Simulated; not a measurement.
# Worked example: self-consistent single point of Na₃LaSi₂SnSO₁₂ (P1, 40 atoms in the cell) in the unnamed code

Method: LDA (PW92), default PAW files made with PBE (plane waves; the unnamed code).

The input file:

Input for the unnamed code:
```yaml
crystal:
  lattice:
    - [8.064980, -4.765940, 0.000000]
    - [8.064980, 4.765940, 0.000000]
    - [-5.526539, 0.000000, 7.838260]
  atoms:
    - { symbol: Na, position: [0.263967, 0.123739, 0.599939] }
    - { symbol: Na, position: [0.125393, 0.256381, 0.101028] }
    - { symbol: Na, position: [0.894939, 0.760200, 0.890607] }
    - { symbol: Na, position: [0.767553, 0.888816, 0.391142] }
    - { symbol: Na, position: [0.030484, 0.491632, 0.518792] }
    - { symbol: Na, position: [0.504476, 0.016645, 0.016545] }
    - { symbol: La, position: [0.173132, 0.642972, 0.367942] }
    - { symbol: La, position: [0.639953, 0.179132, 0.871231] }
    - { symbol: Si, position: [0.219255, 0.464763, 0.944747] }
    - { symbol: Si, position: [0.454861, 0.217106, 0.435766] }
    - { symbol: Si, position: [0.956160, 0.045690, 0.264705] }
    - { symbol: Si, position: [0.039988, 0.957030, 0.757325] }
    - { symbol: Sn, position: [0.861615, 0.324778, 0.636699] }
    - { symbol: Sn, position: [0.316365, 0.864707, 0.126152] }
    - { symbol: S, position: [0.575236, 0.724067, 0.546161] }
    - { symbol: S, position: [0.736406, 0.568739, 0.043331] }
    - { symbol: O, position: [0.171726, 0.469393, 0.084224] }
    - { symbol: O, position: [0.461998, 0.188283, 0.596804] }
    - { symbol: O, position: [0.974027, 0.889929, 0.304835] }
    - { symbol: O, position: [0.886367, 0.986927, 0.812069] }
    - { symbol: O, position: [0.423632, 0.697243, 0.520226] }
    - { symbol: O, position: [0.707039, 0.424181, 0.017047] }
    - { symbol: O, position: [0.770136, 0.535763, 0.881998] }
    - { symbol: O, position: [0.538333, 0.772477, 0.396146] }
    - { symbol: O, position: [0.017240, 0.123191, 0.725581] }
    - { symbol: O, position: [0.131099, 0.018661, 0.233651] }
    - { symbol: O, position: [0.647206, 0.245143, 0.489859] }
    - { symbol: O, position: [0.258781, 0.644771, 0.998406] }
    - { symbol: O, position: [0.885318, 0.591068, 0.201904] }
    - { symbol: O, position: [0.599474, 0.877145, 0.702117] }
    - { symbol: O, position: [0.064659, 0.781674, 0.591988] }
    - { symbol: O, position: [0.782689, 0.062456, 0.101434] }
    - { symbol: O, position: [0.276424, 0.371285, 0.389001] }
    - { symbol: O, position: [0.365550, 0.276894, 0.891938] }
    - { symbol: O, position: [0.048740, 0.466636, 0.775780] }
    - { symbol: O, position: [0.461726, 0.051161, 0.280536] }
    - { symbol: O, position: [0.948162, 0.232169, 0.438507] }
    - { symbol: O, position: [0.225963, 0.950080, 0.938306] }
    - { symbol: O, position: [0.725536, 0.578610, 0.553833] }
    - { symbol: O, position: [0.568431, 0.738504, 0.061698] }
kpoints:
  mp_grid: { grid: [2, 2, 2] }
hamiltonian:
  xc: lda
  pseudopotentials: { kind: paw }
scf:
  occupations: { method: fixed }
output:
  forces: true
  eigenvalues: true
  stress: true
```

Log, with long lists cut:

```
WARN basis.ecutwfc = 420 eV, the default
WARN dft: RAYON_NUM_THREADS=1 ignored (pool sized by the plan → 1); use --threads N
Pseudopotentials: kind: paw
Pseudopotential: Na, paw, valence charge 9
Pseudopotential: La, paw, valence charge 11
Pseudopotential: Si, paw, valence charge 4
Pseudopotential: Sn, paw, valence charge 14
Pseudopotential: S, paw, valence charge 6
Pseudopotential: O, paw, valence charge 6
Crystal: 40 atoms, lattice volume = 602.562 Å³
Basis set: ecut = 420 eV, 11777 PW (Γ)
Bands: 178, of which v1, the nominal top of the filled ones, is band 138 counted from 1 (137 counted from 0)
Symmetry: 1 space group operations
Space group: P1 (ITA 1), of the structure as read, at distance tolerance 8.4e-5 Å
k-points: 8
PAW frozen core: Na, regenerated for the run's functional, and the local potential with it
PAW frozen core: La, regenerated for the run's functional, and the local potential with it
PAW frozen core: Si, regenerated for the run's functional, and the local potential with it
PAW frozen core: Sn, regenerated for the run's functional, and the local potential with it
PAW frozen core: S, regenerated for the run's functional, and the local potential with it
PAW frozen core: O, regenerated for the run's functional, and the local potential with it
Initial density: superposition of atomic densities (neutral atoms: chi_scale 0, normalization atom), corrected by the library's trained network
Initial wavefunctions: pseudopotential atomic-orbital guess
Eigensolver: davidson
Functional: x = slater, c = lda
SCF iter   1: F=—  HF=-50237.240008 eV  |F-HF|=—  |Δ(HF+E_count)|=         —  Δρ=1.37e-2  dr2=1.02e0  ethr=1.77e-3  ⟨swp⟩=4.8  Hψ=5605  notcnv=0  defer=304
all-band conjugate gradients solve this SCF's bands
preconditioner: auto → Resta (q_TF=auto, 2.395 Å⁻¹)
SCF iter   2: F=—  HF=-50236.956715 eV  |F-HF|=—  |Δ(HF+E_count)|=   2.83e-1  Δρ=4.37e-3  dr2=6.33e-2  ethr=3.68e-4  ⟨swp⟩=2.1  Hψ=2409  notcnv=0  defer=304
SCF iter   3: F=—  HF=-50236.937870 eV  |F-HF|=—  |Δ(HF+E_count)|=   1.88e-2  Δρ=1.74e-3  dr2=1.74e-2  ethr=2.29e-5  ⟨swp⟩=2.2  Hψ=2171  notcnv=0  defer=304
SCF iter   4: F=—  HF=-50236.934272 eV  |F-HF|=—  |Δ(HF+E_count)|=   3.60e-3  Δρ=1.11e-3  dr2=6.99e-3  ethr=6.31e-6  ⟨swp⟩=2.1  Hψ=1813  notcnv=0  defer=304
SCF iter   5: F=—  HF=-50236.932462 eV  |F-HF|=—  |Δ(HF+E_count)|=   1.81e-3  Δρ=2.56e-4  dr2=5.35e-4  ethr=2.53e-6  ⟨swp⟩=2.0  Hψ=1952  notcnv=0  defer=304
SCF iter   6: F=—  HF=-50236.932397 eV  |F-HF|=—  |Δ(HF+E_count)|=   6.51e-5  Δρ=9.08e-5  dr2=7.04e-5  ethr=1.94e-7  ⟨swp⟩=2.0  Hψ=2163  notcnv=0  defer=292
SCF iter   7: F=—  HF=-50236.932963 eV  |F-HF|=—  |Δ(HF+E_count)|=   5.66e-4  Δρ=5.24e-5  dr2=1.62e-5  ethr=2.55e-8  ⟨swp⟩=2.0  Hψ=2433  notcnv=0  defer=288
SCF iter   8: F=—  HF=-50236.932965 eV  |F-HF|=—  |Δ(HF+E_count)|=   2.11e-6  Δρ=1.40e-5  dr2=1.41e-6  ethr=5.87e-9  ⟨swp⟩=2.0  Hψ=2175  notcnv=0  defer=288
SCF iter   9: F=—  HF=-50236.932966 eV  |F-HF|=—  |Δ(HF+E_count)|=   7.56e-7  Δρ=8.03e-6  dr2=4.15e-7  ethr=5.12e-10  ⟨swp⟩=2.0  Hψ=1912  notcnv=0  defer=288
SCF iter  10: F=-50236.932966 eV  HF=-50236.932966 eV  |F-HF|=7.13e-9  |Δ(HF+E_count)|=   1.65e-7  Δρ=3.51e-6  dr2=8.54e-8  ethr=3.62e-11  ⟨swp⟩=14.0  Hψ=9402  notcnv=0
SCF 1 converged in 10 iterations: F = -50236.932966 eV  dr2 = 8.54e-8
SCF converged after 10 iterations
Free energy (F): -50236.932966 eV
Harris-Foulkes:  -50236.932966 eV  (|F-HF|=7.13e-9)
Internal energy: -50236.932966 eV  (E = F + TS)
E sigma→0 (E₀):  -50236.932966 eV
Fermi energy:    3.906454 eV
--- Per-component energies (eV) ---
  E_band       = -2385.833144
  E_kinetic    = 6112.933830
  E_local      = -23163.507501  (includes V_loc(G=0)·N_el)
  E_nonlocal   = 2205.765812
  E_hartree    = 8945.933093
  E_xc         = -3413.119086
  E_vxc        = -3391.637068  (∫ρ·V_xc dr)
  E_paw        = -26593.361974  (= ΣΔE_a)
  E_vpaw       = -2041.319139  (= ΣTr[D̂ρ^β])
  E_aug_tail   = 0.060531  (compensation charges beyond the density's cutoff)
  E_ewald      = -14336.948074
  E_core_change = 5.310403  (= ΣΔE_core)
  E_smearing   = -0.000000  (= −TS)
  E_closure    = 0.000000  (closes the sum)
  Σ components = -50236.932966   (vs F -50236.932966, Δ=0.00e0)
--- Forces (eV/Å), atoms counted from 1 ---
  atom   1  Na     0.03610988     0.15921774    -0.07435053
  atom   2  Na     0.27625062    -0.12489171    -0.09815661
  atom   3  Na     0.16163783     0.22592046     0.06739400
  atom   4  Na     0.12278437     0.19481492    -0.05690272
  atom   5  Na    -0.11683679    -0.14549759     0.25310743
  atom   6  Na    -0.07980893     0.05205279     0.24773021
   [... 29 lines left out ...]
  atom  36  O     -2.06796675    -2.53058669    -4.50579671
  atom  37  O     -0.20325282    -0.53069103     0.02302552
  atom  38  O      0.21702006     0.88981905    -1.00702086
  atom  39  O     -0.62554070    -4.23220554     0.65872418
  atom  40  O      0.52881078    -3.57142290    -0.17794391
  max |Σ_I F_I| component: 1.62e-4 eV/Å
--- Stress (GPa, compression-positive) ---
       -3.387270       1.375310       1.668377
        1.375310      -4.752998      -0.137931
        1.668377      -0.137931      -6.055637
  P = ⅓ Tr σ = -4.7320 GPa (-47.320 kbar)
  The stress holds the Pulay correction. Without it, at fixed plane waves, as pw.x and ABINIT print it: P = -5.4010 GPa
--- Band table (eV; the first three rows and the last of 8) ---
  k-point 0: bands = ["-45.8845", "-45.7832", "-45.5328", "-45.4323", "-45.3625", "-45.2544", "-25.8026", "-25.7220", "-20.6261", "-20.4492", "-18.4173", "-18.3880", "-18.3647", "-18.3168", "-18.2867", "-18.2631", "-18.0961", "-18.0500", "-18.0243", [...]
  k-point 1: bands = ["-45.8845", "-45.7832", "-45.5328", "-45.4323", "-45.3625", "-45.2544", "-25.8026", "-25.7220", "-20.6259", "-20.4495", "-18.4173", "-18.3880", "-18.3647", "-18.3167", "-18.2867", "-18.2631", "-18.0961", "-18.0499", "-18.0243", [...]
  k-point 2: bands = ["-45.8845", "-45.7832", "-45.5328", "-45.4323", "-45.3625", "-45.2544", "-25.8026", "-25.7220", "-20.6259", "-20.4495", "-18.4173", "-18.3880", "-18.3646", "-18.3167", "-18.2870", "-18.2631", "-18.0962", "-18.0499", "-18.0243", [...]
  k-point 7: bands = ["-45.8845", "-45.7832", "-45.5328", "-45.4323", "-45.3625", "-45.2544", "-25.8026", "-25.7220", "-20.6258", "-20.4495", "-18.4172", "-18.3882", "-18.3648", "-18.3167", "-18.2869", "-18.2631", "-18.0961", "-18.0499", "-18.0243", [...]
```

The run converged in 10 iterations.

The starting cell comes from a database of computed structures (which also holds hypothetical and non-ambient phases and stackings), without a prior relaxation at this level. Its atoms were displaced at random from the sites of space group no. 9. With a pressure of about -5 GPa the cell is away from its equilibrium volume at this level. Forces in this geometry exceed 1 eV/Å. The unnamed code's pressure includes its estimate of the finite-basis (Pulay) stress. Without the estimate this run gives -5.40 GPa.

Cost on one core of a shared machine: roughly 60 s.
